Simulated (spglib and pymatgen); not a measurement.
Cs4Cu(SbCl6)2: a form to analyse

Space group C2/m (No. 12); a = 13.579 Å, b = 7.424 Å, c = 13.559 Å, α = γ = 90.00°, β = 113.75°

| atom | site | symmetry | x | y | z |
|---|---|---|---|---|---|
| Cs | 4i | m | 0.3760 | 0.0000 | 0.1274 |
| Cs | 4i | m | 0.1260 | 0.0000 | 0.3774 |
| Cu | 2d | 2/m | 0.0000 | 0.5000 | 0.5000 |
| Sb | 4i | m | 0.2459 | 0.0000 | 0.7491 |
| Cl | 8j | 1 | 0.1108 | 0.2769 | 0.6110 |
| Cl | 4i | m | 0.1338 | 0.5000 | 0.3643 |
| Cl | 8j | 1 | 0.1359 | 0.2628 | 0.1332 |
| Cl | 4i | m | 0.1336 | 0.0000 | 0.8661 |

Treat the ions as point charges Cs +1, Cu +2, Sb +3, Cl -1: what are the Madelung potentials and the lattice sum per formula unit?

Ewald energy -149.66 eV per Cs4Cu(SbCl6)2 (-14440 kJ/mol). Potentials: Cs (4i at 0.376, 0.000, 0.127) -8.63 V, Cs (4i at 0.126, 0.000, 0.377) -5.65 V, Cu (2d) -16.24 V, Sb (4i) -21.59 V, Cl (8j at 0.111, 0.277, 0.611) 11.47 V, Cl (4i at 0.134, 0.500, 0.364) 10.65 V, Cl (8j at 0.136, 0.263, 0.133) 6.90 V, Cl (4i at 0.134, 0.000, 0.866) 6.96 V (zero of potential: the cell average). This is the point-charge term alone, without repulsion, polarisation or covalency.

Coordinates from mp-2646918 of the Materials Project (computed, not measured). By spglib and pymatgen, symprec 0.01 Å.
